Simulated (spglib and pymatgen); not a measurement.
Simulated powder pattern, Fe Kα, λ = 1.93735 Å (kinematic, ideal powder, no thermal factors, no anomalous dispersion; the 14 strongest lines at most, above 1 %, up to 2θ = 90°):

```json
[
 {"2θ (°)": "40.09", "I/Imax (%)": "10"},
 {"2θ (°)": "42.13", "I/Imax (%)": "100"},
 {"2θ (°)": "46.75", "I/Imax (%)": "23"},
 {"2θ (°)": "47.11", "I/Imax (%)": "8.1"},
 {"2θ (°)": "52.74", "I/Imax (%)": "26"},
 {"2θ (°)": "53.07", "I/Imax (%)": "31"},
 {"2θ (°)": "68.54", "I/Imax (%)": "2.3"},
 {"2θ (°)": "73.65", "I/Imax (%)": "4.2"},
 {"2θ (°)": "74.23", "I/Imax (%)": "21"},
 {"2θ (°)": "74.77", "I/Imax (%)": "16"},
 {"2θ (°)": "78.37", "I/Imax (%)": "5.3"},
 {"2θ (°)": "82.74", "I/Imax (%)": "11"},
 {"2θ (°)": "86.54", "I/Imax (%)": "5.0"},
 {"2θ (°)": "87.33", "I/Imax (%)": "20"}
]
```

### Question
Which structure gives this pattern?
A. YZrFe4, F-43m (No. 216), a = b = c = 7.2273 Å, α = β = γ = 90.00°
B. FeH2O2, C2 (No. 5), a = 5.7392 Å, b = 3.3017 Å, c = 4.6482 Å, α = γ = 90.00°, β = 95.32°
C. Zr2FeH5, P4/ncc, origin choice 1 (No. 130), a = b = 6.8564 Å, c = 5.6527 Å, α = β = γ = 90.00°
D. ZrNbFe4, F-43m (No. 216), a = b = c = 7.0017 Å, α = β = γ = 90.00°

### Answer
C, Zr2FeH5, P4/ncc, origin choice 1 (No. 130), a = b = 6.8564 Å, c = 5.6527 Å, α = β = γ = 90.00°

Other candidates: FeH2O2, DFT-relaxed, Materials Project mp-626689; YZrFe4, DFT-relaxed, Materials Project mp-1215709; ZrNbFe4, DFT-relaxed, Materials Project mp-1215224.

Coordinates from mp-643907 of the Materials Project (computed, not measured). Analysis: spglib and pymatgen, 0.01 Å.
